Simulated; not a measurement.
Unnamed-code run on KSrSbWO₆ (F-43m, 10 atoms in the cell): self-consistent single point.

Level of theory: PBE0, default PAW files made with PBE (plane waves; the unnamed code).

```yaml
crystal:
  lattice:
    - [0.00000, 4.24810, 4.24810]
    - [4.24810, 0.00000, 4.24810]
    - [4.24810, 4.24810, 0.00000]
  atoms:
    - { symbol: K, position: [0.75000, 0.75000, 0.75000] }
    - { symbol: Sr, position: [0.25000, 0.25000, 0.25000] }
    - { symbol: Sb, position: [0.00000, 0.00000, 0.00000] }
    - { symbol: W, position: [0.50000, 0.50000, 0.50000] }
    - { symbol: O, position: [0.73172, 0.26828, 0.26828] }
    - { symbol: O, position: [0.73172, 0.26828, 0.73172] }
    - { symbol: O, position: [0.26828, 0.73172, 0.73172] }
    - { symbol: O, position: [0.26828, 0.73172, 0.26828] }
    - { symbol: O, position: [0.73172, 0.73172, 0.26828] }
    - { symbol: O, position: [0.26828, 0.26828, 0.73172] }
```

Reference input (self-consistent single point, DFT, PBE0, plane waves, default PAW files made with PBE): basis.ecutwfc = 30.9 Ry; kpoints.mp_grid.grid = 3 3 3; hamiltonian.xc = pbe0; hamiltonian.pseudopotentials = {kind: paw} (the program's default PAW files); scf.occupations.method = fixed. This run's input differs from it in these lines:

Input for the unnamed code:
```diff
@@ -17,3 +17,3 @@
 basis:
-  ecutwfc: 30.9 Ry
+  ecutwfc: 21.7 Ry
 kpoints:
```

The program printed (abridged):

```
   [... inner SCF lines left out ...]
SCF 1 stopped early in 6 iterations: F = -25358.047727 eV  dr2 = 5.92e-6
Functional: x = 0.75 pbe(κ = 0.804, μ = 0.2195149727645171) + 0.25 exact, c = pbe(β = 0.06672455060314922)
Exchange kernel: α = 0.2500, full range, Wigner–Seitz truncation, v(0) = 8937.7861 eV·Å³, q-mesh 3×3×3, nearest image of the exchange supercell L = 18.02 Å, …
SCF 2 stopped early in 7 iterations: F = -25361.850869 eV  dr2 = 1.01e-5
hybrid outer 1: dexx = +5.452e-2 eV, tail = 1.60e-4 eV
Exchange kernel: α = 0.2500, full range, Wigner–Seitz truncation, v(0) = 8937.7861 eV·Å³, q-mesh 3×3×3, nearest image of the exchange supercell L = 18.02 Å, …
SCF 3 converged in 7 iterations: F = -25361.850453 eV  dr2 = 9.21e-10
hybrid outer 2: dexx = +4.343e-6 eV, tail = 4.39e-8 eV, Δε = 4.92e-3 eV (about 1.12e-4 eV left of the loop's levels), ΔF = 8.11e-3 eV/Å (tail 8.35e-4)
hybrid SCF converged: 2 outer / 14 inner (+6 warm-up), last move |dexx| = 4.34e-6 eV, tail = 4.39e-8 eV
Stability not checked (fock_operator)
Free energy (F): -25361.850453 eV
Frozen-core exchange: fock
Internal energy: -25361.850453 eV  (E = F + TS)
E sigma→0 (E₀):  -25361.850453 eV
Fermi energy:    7.842174 eV
--- Forces (eV/Å), atoms counted from 1 ---
  atom   1  K     -0.00000000     0.00000000    -0.00000000
  atom   2  Sr     0.00000000    -0.00000000    -0.00000000
  atom   3  Sb     0.00000000    -0.00000000    -0.00000000
  atom   4  W     -0.00000000     0.00000000    -0.00000000
   [... lines left out ...]
  atom  10  O      0.00000000     0.00000000     1.37125388
--- Stress (GPa, compression-positive) ---
      -10.532314       0.000000      -0.000000
        0.000000     -10.532314       0.000000
        0.000000       0.000000     -10.532314
  P = ⅓ Tr σ = -10.5323 GPa (-105.323 kbar)
  The stress holds the Pulay correction. Without it, at fixed plane waves, as pw.x and ABINIT print it: P = -29.4985 GPa
```

The run converged, with 20 iterations in all over 3 SCF loops. Against the reference run the free energy goes up by 292 meV/atom, the pressure goes from -10.08 to -10.53 GPa, the largest force goes from 1.317 to 1.371 eV/Å and the gap on the mesh moves little (2.990 to 2.998 eV).

The starting cell comes from a database of computed structures (which also holds hypothetical and non-ambient phases and stackings), without a prior relaxation at this level. Its lattice was rescaled by a random factor within 2.5 % of one. Spin-orbit coupling is off. Forces in this geometry exceed 1 eV/Å. The unnamed code's pressure includes its estimate of the finite-basis (Pulay) stress. Without the estimate this run gives -29.50 GPa. The cutoff lies below the one recommended for these files.
